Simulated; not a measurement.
Relaxation of [Al(Me)2(OH)]+ (intended: bonds 2 Al–C, 1 Al–O, 6 C–H, 1 H–O; torsions set: C2-Al1-C6-H7 = 120 deg, C6-Al1-C2-H3 = 90 deg). Method: B3LYP (VWN5)/def2-TZVP, unrestricted as run.

Input for the program:
```yaml
crystal:
  periodic: [false, false, false]
  atoms:
    - { symbol: Al, position_ang: [0.3163, -0.076, 0.2219] }
    - { symbol: C, position_ang: [-1.1796, -1.4026, 0.2133] }
    - { symbol: H, position_ang: [-1.0447, -2.1471, -0.575] }
    - { symbol: H, position_ang: [-2.1594, -0.9475, 0.0585] }
    - { symbol: H, position_ang: [-1.2227, -1.9604, 1.1531] }
    - { symbol: C, position_ang: [0.3238, 1.6304, -0.8185] }
    - { symbol: H, position_ang: [0.4126, 2.4979, -0.1601] }
    - { symbol: H, position_ang: [-0.613, 1.7599, -1.3669] }
    - { symbol: H, position_ang: [1.1347, 1.6904, -1.5457] }
    - { symbol: O, position_ang: [1.6392, -0.4137, 1.1435] }
    - { symbol: H, position_ang: [2.3927, -0.6315, 1.6758] }
basis:
  gaussian: { orbitals: def2-TZVP }
hamiltonian:
  xc: b3lyp5
total_charge: 1
magnetization:
  spin_polarized: true
  initial_magnetization: 1
relax:
  f_tol: 0.004
  max_steps: 150
  escape_saddle: false
```

Output:

```
[...]
integrals: 0.08 GiB planned
1078 factors; their error is unknown
mean field: 0.93 GiB planned
mean field -10824.08104652 eV, -397.7776416341 hartree, gradient 1.4e-5 eV, S^2 0.761742; 0 other end points of the search recorded, 0 dependent functions left out
the calculation of the forces begins
reference -10824.08130843 eV, -397.7776512591 hartree; 20, 19 occupied and 152, 153 virtual orbitals, 1078 factors
relax step  32: F+E_penalty+E_count = -10824.08104652 eV  Δ(F+E_penalty+E_count) = -1.448e-5 eV  max|allowed force component| = 5.336e-3 eV/Å  Δτ_max = 0.0220 Å  (34 SCF iters, accepted)
these checks for a lower state are left out or cut short: starts, cluster_reference, orbital_swaps, neighbouring_geometries, increment
integrals: 0.08 GiB planned
1078 factors; their error is unknown
mean field: 0.93 GiB planned
mean field -10824.08105203 eV, -397.7776418365 hartree, gradient 1.9e-5 eV, S^2 0.761725; 0 other end points of the search recorded, 0 dependent functions left out
the calculation of the forces begins
reference -10824.08131378 eV, -397.7776514556 hartree; 20, 19 occupied and 152, 153 virtual orbitals, 1078 factors
relax step  33: F+E_penalty+E_count = -10824.08105203 eV  Δ(F+E_penalty+E_count) = -5.510e-6 eV  max|allowed force component| = 8.346e-3 eV/Å  Δτ_max = 0.0248 Å  (33 SCF iters, accepted)
these checks for a lower state are left out or cut short: starts, cluster_reference, orbital_swaps, neighbouring_geometries, increment
integrals: 0.08 GiB planned
1078 factors; their error is unknown
mean field: 0.93 GiB planned
mean field -10824.08105951 eV, -397.7776421113 hartree, gradient 2.4e-5 eV, S^2 0.761725; 0 other end points of the search recorded, 0 dependent functions left out
the calculation of the forces begins
reference -10824.08132129 eV, -397.7776517317 hartree; 20, 19 occupied and 152, 153 virtual orbitals, 1078 factors
relax step  34: F+E_penalty+E_count = -10824.08105951 eV  Δ(F+E_penalty+E_count) = -7.477e-6 eV  max|allowed force component| = 4.101e-3 eV/Å  Δτ_max = 0.0045 Å  (27 SCF iters, accepted)
these checks for a lower state are left out or cut short: starts, cluster_reference, orbital_swaps, neighbouring_geometries, increment
integrals: 0.08 GiB planned
1078 factors; their error is unknown
mean field: 0.93 GiB planned
mean field -10824.08106753 eV, -397.7776424062 hartree, gradient 2.0e-5 eV, S^2 0.761722; 0 other end points of the search recorded, 0 dependent functions left out
the calculation of the forces begins
reference -10824.08132937 eV, -397.7776520286 hartree; 20, 19 occupied and 152, 153 virtual orbitals, 1078 factors
relax step  35: F+E_penalty+E_count = -10824.08106753 eV  Δ(F+E_penalty+E_count) = -8.023e-6 eV  max|allowed force component| = 3.825e-3 eV/Å  Δτ_max = 0.0071 Å  (27 SCF iters, accepted)
these checks for a lower state are left out or cut short: starts, cluster_reference, orbital_swaps, neighbouring_geometries, increment
integrals: 0.08 GiB planned
1078 factors; their error is unknown
mean field: 0.93 GiB planned
mean field evaluation 256: about -10824.0809 eV, gradient 2.6e-1 eV
mean field -10824.08108104 eV, -397.7776429025 hartree, gradient 1.7e-5 eV, S^2 0.761718; 0 other end points of the search recorded, 0 dependent functions left out
the calculation of the forces begins
reference -10824.08134293 eV, -397.7776525267 hartree; 20, 19 occupied and 152, 153 virtual orbitals, 1078 factors
relax step  36: F+E_penalty+E_count = -10824.08108104 eV  Δ(F+E_penalty+E_count) = -1.351e-5 eV  max|allowed force component| = 6.497e-3 eV/Å  Δτ_max = 0.0198 Å  (34 SCF iters, accepted)
these checks for a lower state are left out or cut short: starts, cluster_reference, orbital_swaps, neighbouring_geometries, increment
integrals: 0.08 GiB planned
1078 factors; their error is unknown
mean field: 0.93 GiB planned
mean field -10824.08106876 eV, -397.7776424512 hartree, gradient 2.5e-5 eV, S^2 0.761709; 0 other end points of the search recorded, 0 dependent functions left out
the calculation of the forces begins
reference -10824.08133079 eV, -397.7776520807 hartree; 20, 19 occupied and 152, 153 virtual orbitals, 1078 factors
relax step  37: F+E_penalty+E_count = -10824.08106876 eV  Δ(F+E_penalty+E_count) = +1.228e-5 eV  max|allowed force component| = 2.416e-2 eV/Å  Δτ_max = 0.0354 Å  (32 SCF iters, rejected (line search))
these checks for a lower state are left out or cut short: starts, cluster_reference, orbital_swaps, neighbouring_geometries, increment
integrals: 0.08 GiB planned
1078 factors; their error is unknown
mean field: 0.93 GiB planned
mean field -10824.08109261 eV, -397.7776433276 hartree, gradient 1.4e-5 eV, S^2 0.761716; 0 other end points of the search recorded, 0 dependent functions left out
the calculation of the forces begins
reference -10824.08135457 eV, -397.7776529544 hartree; 20, 19 occupied and 152, 153 virtual orbitals, 1078 factors
relax step  38: F+E_penalty+E_count = -10824.08109261 eV  Δ(F+E_penalty+E_count) = -1.157e-5 eV  max|allowed force component| = 4.973e-3 eV/Å  Δτ_max = 0.0170 Å  (34 SCF iters, accepted)
these checks for a lower state are left out or cut short: starts, cluster_reference, orbital_swaps, neighbouring_geometries, increment
integrals: 0.08 GiB planned
1078 factors; their error is unknown
mean field: 0.93 GiB planned
mean field -10824.08109584 eV, -397.7776434465 hartree, gradient 1.4e-5 eV, S^2 0.761717; 0 other end points of the search recorded, 0 dependent functions left out
the calculation of the forces begins
reference -10824.08135788 eV, -397.7776530762 hartree; 20, 19 occupied and 152, 153 virtual orbitals, 1078 factors
relax step  39: F+E_penalty+E_count = -10824.08109584 eV  Δ(F+E_penalty+E_count) = -3.235e-6 eV  max|allowed force component| = 1.001e-2 eV/Å  Δτ_max = 0.0137 Å  (34 SCF iters, accepted)
these checks for a lower state are left out or cut short: starts, cluster_reference, orbital_swaps, neighbouring_geometries, increment
integrals: 0.08 GiB planned
1078 factors; their error is unknown
mean field: 0.93 GiB planned
mean field -10824.08109864 eV, -397.7776435494 hartree, gradient 1.3e-5 eV, S^2 0.761718; 0 other end points of the search recorded, 0 dependent functions left out
the calculation of the forces begins
reference -10824.08136068 eV, -397.7776531793 hartree; 20, 19 occupied and 152, 153 virtual orbitals, 1078 factors
relax step  40: F+E_penalty+E_count = -10824.08109864 eV  Δ(F+E_penalty+E_count) = -2.799e-6 eV  max|allowed force component| = 6.867e-3 eV/Å  Δτ_max = 0.0008 Å  (24 SCF iters, accepted)
these checks for a lower state are left out or cut short: starts, cluster_reference, orbital_swaps, neighbouring_geometries, increment
integrals: 0.08 GiB planned
1078 factors; their error is unknown
mean field: 0.93 GiB planned
mean field evaluation 288: about -10824.0853 eV, gradient 3.3e-1 eV
mean field -10824.08110292 eV, -397.7776437067 hartree, gradient 1.1e-5 eV, S^2 0.761723; 0 other end points of the search recorded, 0 dependent functions left out
the calculation of the forces begins
reference -10824.08136501 eV, -397.7776533382 hartree; 20, 19 occupied and 152, 153 virtual orbitals, 1078 factors
relax step  41: F+E_penalty+E_count = -10824.08110292 eV  Δ(F+E_penalty+E_count) = -4.282e-6 eV  max|allowed force component| = 2.554e-3 eV/Å  Δτ_max = 0.0071 Å  (28 SCF iters, accepted)
integrals: 0.08 GiB planned
1078 factors; their error is unknown
mean field: 0.93 GiB planned
mean field -10824.08110292 eV, -397.7776437067 hartree, gradient 2.6e-5 eV, S^2 0.761723; 1 other end points of the search recorded, 0 dependent functions left out
the calculation of the forces begins
reference -10824.08136501 eV, -397.7776533382 hartree; 20, 19 occupied and 152, 153 virtual orbitals, 1078 factors
Total energy: -10824.08136501 eV, -397.7776533382 hartree
Atom 0 at     0.435485    -0.127723     0.348495 Å, force    -0.000649     0.002554     0.001481 eV/Å
Atom 1 at    -1.221328    -1.281668     0.132362 Å, force    -0.000226    -0.001330    -0.000931 eV/Å
Atom 2 at    -1.242750    -1.623392    -0.900532 Å, force    -0.000062     0.000028     0.000068 eV/Å
Atom 3 at    -2.083554    -0.674356     0.398887 Å, force     0.000453     0.000405     0.000099 eV/Å
Atom 4 at    -0.988682    -2.066829     0.855897 Å, force     0.000169     0.000223     0.000059 eV/Å
Atom 5 at     0.217033     1.503219    -0.890292 Å, force     0.000178    -0.000665     0.000066 eV/Å
Atom 6 at     0.240367     2.308607    -0.153718 Å, force     0.000164    -0.000631    -0.000121 eV/Å
Atom 7 at    -0.703980     1.435847    -1.458362 Å, force     0.000255     0.000119    -0.000083 eV/Å
Atom 8 at     1.128471     1.409418    -1.483970 Å, force    -0.000298     0.000358    -0.000382 eV/Å
Atom 9 at     1.724937    -0.379076     1.300455 Å, force    -0.000395    -0.001743     0.000186 eV/Å
Atom 10 at     2.493900    -0.504247     1.850678 Å, force     0.000411     0.000682    -0.000443 eV/Å
Dipole moment:    -0.167467     0.080159    -0.156602 e Å
```

Vibrations at the relaxed geometry, end of the output:

```
Atom 3 at    -2.083554    -0.674356     0.398887 Å, force     0.000416     0.000357     0.000113 eV/Å
Atom 4 at    -0.988682    -2.066829     0.855897 Å, force     0.000167     0.000228     0.000070 eV/Å
Atom 5 at     0.217033     1.503219    -0.890292 Å, force     0.000208    -0.000808     0.000165 eV/Å
Atom 6 at     0.240367     2.308607    -0.153718 Å, force     0.000137    -0.000568    -0.000142 eV/Å
Atom 7 at    -0.703980     1.435847    -1.458362 Å, force     0.000252     0.000160    -0.000120 eV/Å
Atom 8 at     1.128471     1.409418    -1.483970 Å, force    -0.000299     0.000359    -0.000410 eV/Å
Atom 9 at     1.724937    -0.379076     1.300455 Å, force    -0.000416    -0.001788     0.000183 eV/Å
Atom 10 at     2.493900    -0.504247     1.850678 Å, force     0.000410     0.000686    -0.000444 eV/Å
Dipole moment:    -0.167469     0.080159    -0.156603 e Å
Vibrations: 20.74 56.05 59.61 114.10 140.01 155.20 254.91 367.92 444.53 589.59 615.96 651.24 667.14 997.65 1001.44 1168.62 1377.43 1385.18 1417.72 1420.65 3027.58 3030.42 3146.26 3155.49 3180.51 3208.76 3972.76 cm⁻¹, zero-point energy 2.208622 eV
```

Outcome: the intended bonds are there; minimum. <S²> = 0.76. Bonds are judged by distance (1.2 times the sum of covalent radii, 1.32 for bridging hydrogen, 1.5 where pieces are held stiffly; atoms across a flat four-ring of two O, N, S or halogen bridges, and doubly bridged s-block atoms, are not joined).
